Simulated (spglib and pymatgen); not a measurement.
## EuAl$_{2}$ in Fd-3m

Space group Fd-3m, origin choice 1 (No. 227); a = b = c = 8.0542 Å, α = β = γ = 90.00°

| atom | site | symmetry | x | y | z |
|---|---|---|---|---|---|
| Eu | 8b | -43m | 0.5000 | 0.5000 | 0.5000 |
| Al | 16c | .-3m | 0.1250 | 0.1250 | 0.1250 |

The cell is strained by -2 % along [111]; perpendicular directions and fractional coordinates are kept.

**Question.** Give the symmetry of the changed crystal and its independent sites.

**Answer.** Trigonal, point group -3m (order 12, from 48), Pearson symbol hR6. Sites in one of the equivalent settings:

Space group R-3m, hexagonal axes (No. 166); a = b = 5.6952 Å, c = 13.6713 Å, α = β = 90.00°, γ = 120.00°

```json
[
 {"atom": "Eu", "site": "6c", "symmetry": "3m", "x": "0.0000", "y": "0.0000", "z": "0.3750"},
 {"atom": "Al", "site": "3a", "symmetry": "-3m", "x": "0.0000", "y": "0.0000", "z": "0.0000"},
 {"atom": "Al", "site": "9d", "symmetry": ".2/m", "x": "0.5000", "y": "0.5000", "z": "0.5000"}
]
```

Structure: Materials Project mp-20111, relaxed with DFT. Analysis: spglib and pymatgen, 0.01 Å.
